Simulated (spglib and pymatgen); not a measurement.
NaNd(MoO4)2: one structure

Space group I-4 (No. 82); a = b = 5.350 Å, c = 11.659 Å, α = β = γ = 90.00°

```csv
atom,site,symmetry,x,y,z
Na,2c,-4..,0.0000,0.5000,0.2500
Nd,2b,-4..,0.0000,0.0000,0.5000
Mo,2d,-4..,0.5000,0.0000,0.2500
Mo,2a,-4..,0.0000,0.0000,0.0000
O,8g,1,0.3587,0.2412,0.1628
O,8g,1,0.1520,0.7559,0.0816
```

### Question
List the spots of the zero-order Laue zone for the beam along [011].

### Answer
one of each Friedel pair, out to 0.85 1/Å (kinematic intensities, thin crystal, no double diffraction; above 0.5 % of the strongest):

```json
[
 {"hkl": "0 1 -1", "g (1/Å)": "0.206", "d (Å)": "4.862", "I (%)": "27"},
 {"hkl": "200", "g (1/Å)": "0.374", "d (Å)": "2.675", "I (%)": "100"},
 {"hkl": "0 2 -2", "g (1/Å)": "0.411", "d (Å)": "2.431", "I (%)": "22"},
 {"hkl": "2 1 -1", "g (1/Å)": "0.427", "d (Å)": "2.344", "I (%)": "26"},
 {"hkl": "2 -1 1", "g (1/Å)": "0.427", "d (Å)": "2.344", "I (%)": "20"},
 {"hkl": "2 2 -2", "g (1/Å)": "0.556", "d (Å)": "1.799", "I (%)": "12"},
 {"hkl": "2 -2 2", "g (1/Å)": "0.556", "d (Å)": "1.799", "I (%)": "12"},
 {"hkl": "0 3 -3", "g (1/Å)": "0.617", "d (Å)": "1.621", "I (%)": "4.9"},
 {"hkl": "2 3 -3", "g (1/Å)": "0.721", "d (Å)": "1.386", "I (%)": "20"},
 {"hkl": "2 -3 3", "g (1/Å)": "0.721", "d (Å)": "1.386", "I (%)": "2.7"},
 {"hkl": "400", "g (1/Å)": "0.748", "d (Å)": "1.337", "I (%)": "73"},
 {"hkl": "4 1 -1", "g (1/Å)": "0.775", "d (Å)": "1.290", "I (%)": "3.2"},
 {"hkl": "4 -1 1", "g (1/Å)": "0.775", "d (Å)": "1.290", "I (%)": "5.9"},
 {"hkl": "0 4 -4", "g (1/Å)": "0.823", "d (Å)": "1.216", "I (%)": "52"},
 {"hkl": "4 2 -2", "g (1/Å)": "0.853", "d (Å)": "1.172", "I (%)": "6.1"},
 {"hkl": "4 -2 2", "g (1/Å)": "0.853", "d (Å)": "1.172", "I (%)": "9.9"}
]
```

Structure: Materials Project mp-1220980, relaxed with DFT. (spglib and pymatgen; tolerance 0.01 Å.)
